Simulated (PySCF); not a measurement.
Gas-phase reaction: 2 TaOCl3 + N + 2 Cl2 = 2 TaCl5 + NO2

Method: PySCF energies plus ideal-gas RRHO corrections (1 bar). † marks an energy on the PBE0/def2-TZVP geometry and frequencies. MP2 and CCSD(T) freeze the core. Open shells (unrestricted): N (multiplicity 4), NO2 (multiplicity 2); the rest are closed-shell singlets. B3LYP is the form with VWN-RPA correlation. Ta: scalar-relativistic def2 core potential, no spin-orbit coupling. MP2 isn't extrapolated to the basis-set limit; its ΔH°(298 K) is -421.5 kJ in def2-SVP and -411.1 kJ in def2-TZVPP. CCSD(T) isn't extrapolated to the basis-set limit. The harmonic model lacks anharmonicity and excited electronic states, which grow with temperature; levels with a mode under 35 cm⁻¹ are left out. Soft modes under 120 cm⁻¹ make the harmonic entropy rough for TaOCl3, TaCl5.

```tsv
level	ΔE electronic, kJ	ΔH°(298 K), kJ	ΔS°(298 K), J/K	ΔG°(1400 K), kJ
B3LYP/def2-TZVP†	-445	-433	-270	-61
CCSD(T)/def2-SVP†	-436	-424	-270	-52
M06-2X/def2-TZVP†	-437	-424	-270	-53
MP2/def2-TZVPP†	-424	-411	-270	-39
PBE0/def2-QZVP†	-485	-472	-270	-101
r2SCAN/def2-TZVP†	-520	-507	-270	-136
LDA/def2-TZVP†	-678	-665	-270	-294
```
ΔH° is lowest at LDA/def2-TZVP† and highest at MP2/def2-TZVPP†. No reference value is set beside these.
